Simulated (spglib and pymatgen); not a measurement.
## LaNi5H6: one structure

A powder of LaNi$_{5}$H$_{6}$ is trigonal.

Simulated powder pattern, Ag Kα, λ = 0.560885 Å (kinematic, ideal powder, no thermal factors, no anomalous dispersion; the 18 strongest lines at most, above 1 %, up to 2θ = 30°):

```
2θ (°)  I/Imax (%)
------  ----------
10.38           52
12.15           34
14.03           41
14.37          100
15.34           20
16.00           25
16.88           23
20.14           18
20.85           20
21.12          7.4
22.49           28
24.20           15
24.43           23
26.61          7.0
27.13           18
28.98           15
29.82          7.4
29.85          7.3
```

Index the lines and give the lattice centring and cell parameters.

Centring P, a = 5.3014 Å, b = 5.3014 Å, c = 4.2013 Å, α = 90.00°, β = 90.00°, γ = 120.00°. Lines: 10.38° (0 1 -1 1)+(1 0 -1 1), 12.15° (1 1 -2 0), 14.03° (2 0 -2 0), 14.37° (1 1 -2 1), 15.34° (0002), 16.00° (0 2 -2 1)+(2 0 -2 1), 16.88° (1 0 -1 2)+(0 1 -1 2), 20.14° (2 1 -3 1)+(1 2 -3 1), 20.85° (2 0 -2 2)+(0 2 -2 2), 21.12° (3 0 -3 0), 22.49° (0 3 -3 1)+(3 0 -3 1), 24.20° (1 2 -3 2)+(2 1 -3 2), 24.43° (2 2 -4 0), 26.61° (3 1 -4 1)+(1 3 -4 1), 27.13° (0 2 -2 3)+(2 0 -2 3), 28.98° (2 2 -4 2), 29.82° (2 1 -3 3)+(1 2 -3 3), 29.85° (1 3 -4 2)+(3 1 -4 2). The structure behind the pattern has space group P3m1 (No. 156); the lines alone need not fix it.

The structure is the DFT-relaxed one (GGA, GGA+U or r2SCAN) of Materials Project entry mp-1222987. By spglib and pymatgen, symprec 0.01 Å.
